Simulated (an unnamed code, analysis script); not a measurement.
## From E(q) to J by hand: a free-standing square Co monolayer, spacing 2.65 Å

Spin spirals of a free-standing square Co monolayer, spacing 2.65 Å were computed at several wavevectors. Derive the leading couplings by hand from a few of them, and predict one that is withheld.

Main program and level: unnamed code; PBE, PAW set soft_1.

### 1. Set-up

The cell holds 1 atom: 1 Co. Its edges and angles: a = 2.650 Å, b = 2.650 Å, c = 14.000 Å, α = 90.0°, β = 90.0°, γ = 90.0°. An idealised lattice of chosen spacing, in vacuum. Vacuum lies along c.

### 2. One of the runs

File input.yaml:

```yaml
crystal:
  lattice:
    - [2.65, 0.0, 0.0]
    - [0.0, 2.65, 0.0]
    - [0.0, 0.0, 14.0]
  atoms:
    - { symbol: Co, position: [0.0, 0.0, 0.5], spin: 2.14, spin_axis: [0.5, 0.0, 0.866025] }
kpoints:
  mp_grid: { grid: [20, 20, 1] }
hamiltonian:
  xc: pbe
  pseudopotentials: { kind: paw, paw: { folder: soft_1 } }
scf:
  occupations: { method: fermi_dirac, width: 0.1 }
  max_iter: 120
  convergence: { dr2_threshold: 1.0e-08 }
  lower_state_search: "off"
basis:
  ecutwfc: 420.0
magnetization:
  noncollinear: true
  spin_spiral: { q: [0.5, 0.5, 0.0] }
  spin_locking: { lock_directions: true }
checkpoint:
  read: start
```

Run with:

```
$ dft run input.yaml --threads 1 --pin off --max-ram 2048MiB --backend cpu --events-out ev --progress --plain --runs-dir out
```

Numbers of over 12 decimals in the logs are rounded to 6 here.

Log:

```text
[...]
E_xc         = -87.318935
  E_vxc        = -111.925823  (∫ρ·V_xc dr)
  E_paw        = -1576.132591  (= ΣΔE_a)
  E_vpaw       = -561.922171  (= ΣTr[D̂ρ^β])
  E_aug_tail   = -0.000026  (compensation charges beyond the density's cutoff)
  E_constr_dc  = 0.000094  (∫m·b dr)
  E_ewald      = 1281.505295
  E_smearing   = -0.077279  (= −TS)
  E_closure    = -0.000001  (closes the sum)
  E_penalty    = 0.000093  (constraint; not in F)
  Σ components = -5123.755147   (vs F -5123.755147, Δ=0.00e0)
[key lines of the parts left out:]
SCF converged after 24 iterations
Magnetization: |M| = 2.0583 μB,  M = (+0.9680, +0.0000, +1.8165) μB
Free energy (F): -5123.755147 eV
Fermi energy:    -1.655448 eV
```

It took 3.6 min on 1 thread of Intel Xeon 6975P-C (Granite Rapids), shared host; peak memory 1.8 GiB.

### 3. The energies

All runs are this input with another q; energies count from q = 0, for the one Co atom of the cell, with the moments at 30° to the axis. The moment in the atom's sphere stays within 2 % of 2.14 μB.

| q (reciprocal lattice) | E(q) − E(0) (meV) |
| --- | --- |
| (0, 0.2, 0) | 13.00 |
| (0, 0.5, 0) | 35.29 |
| (0.2, 0.5, 0) | ? |
| (0.5, 0.5, 0) | 56.96 |
| (0.3, 0.3, 0) | 39.72 |
| (0.2, 0.2, 0) | 22.99 |

Wanted: the energy at q = (0.2, 0.5, 0).

### 4. The model

With E = −Σ J_ij e_i·e_j over ordered pairs of unit vectors, a spiral of cone angle θ has e_i·e_j = cos²θ + sin²θ cos(2π q·n) for atoms a lattice vector n apart. So E(q) − E(0) = sin²θ Σ_shells J_s c_s(q), with c_s(q) = Σ_n [1 − cos(2π q·n)] over the vectors of shell s, and sin²θ = 0.250.

The nearest 2 shells of Co: 4 atoms at 2.65 Å and 4 atoms at 3.75 Å.

| q | c_1 | c_2 |
| --- | --- | --- |
| (0, 0.2, 0) | 1.382 | 2.764 |
| (0, 0.5, 0) | 4 | 8 |
| (0.2, 0.5, 0) | 5.382 | 5.236 |
| (0.5, 0.5, 0) | 8 | 0 |
| (0.3, 0.3, 0) | 5.236 | 3.618 |
| (0.2, 0.2, 0) | 2.764 | 3.618 |

### 5. Solving for the couplings

2 wavevectors fix 2 couplings:

- 1 J_1 + 2 J_2 = 35.29 meV, at q = (0, 0.5, 0)
- 2 J_1 + 0 J_2 = 56.96 meV, at q = (0.5, 0.5, 0)

The solution is J_1 = 28.5 meV and J_2 = 3.41 meV. The other points test it:

| q | from the model (meV) | computed (meV) |
| --- | --- | --- |
| (0, 0.2, 0) | 12.19 | 13.00 |
| (0.3, 0.3, 0) | 40.36 | 39.72 |
| (0.2, 0.2, 0) | 22.76 | 22.99 |

At the withheld point, 1.345 × (28.5) + 1.309 × (3.41) = 42.8 meV.

### 6. An ordering temperature

In mean field, classical unit spins order at k_BT = (2/3) J(q*), where J(q) = J(0) − Σ J_s c_s(q) and q* makes it largest. Here J(0) = 4 × (28.5) + 4 × (3.41) = 128 meV. No wavevector on a grid of twelfths raises it, so q* = 0. T = 2 × 127.5 / (3 × 0.08617) = 987 K.

### 7. Results

```json
{"predicted at the withheld point": "42.8 meV", "computed there": "44.8 meV", "J_1": "28.5 meV", "J_2": "3.41 meV", "mean-field temperature by hand": "987 K"}
```

**Reading.** The model predicts 42.8 meV at the withheld point, and the run gave 44.8 meV, a miss of 3.6 % of the energy range. The points that fix the couplings were chosen among well-conditioned sets, weighing the miss at the visible test points against simple coefficients; there 2 shells miss by up to 0.81 meV, 1.4 % of the range. A least-squares fit of 3 shells to the points with a result, r.m.s. miss 0.84 meV, gives J_1 = 28.5 and J_2 = 3.75 meV and 998 K. In a sheet or chain isotropic couplings give no order above 0 K, so this temperature is only a scale. No spin–orbit coupling is included. Energies are free energies at a smearing of 0.1 eV, and with partly filled levels differences shift, at times strongly, as the smearing goes to zero. The cell was taken as built, with atoms unrelaxed. In doubt: the program's search for lower states was switched off, so a lower magnetic state than those reached may exist.

[Logs and program files are shortened in this print: banners, set-up blocks, solver, clock and traceback lines can be left out without a mark of their own.]

[Logs are printed without paths, hosts, clocks, repeated set-up lines and the standing remarks that a program may print on its own settings, such as how far it seeks lower states.]

[Hosts, paths, dates, database ids (printed as entryN), source tags and the programs' standing remarks are cut or masked in the printed files.]
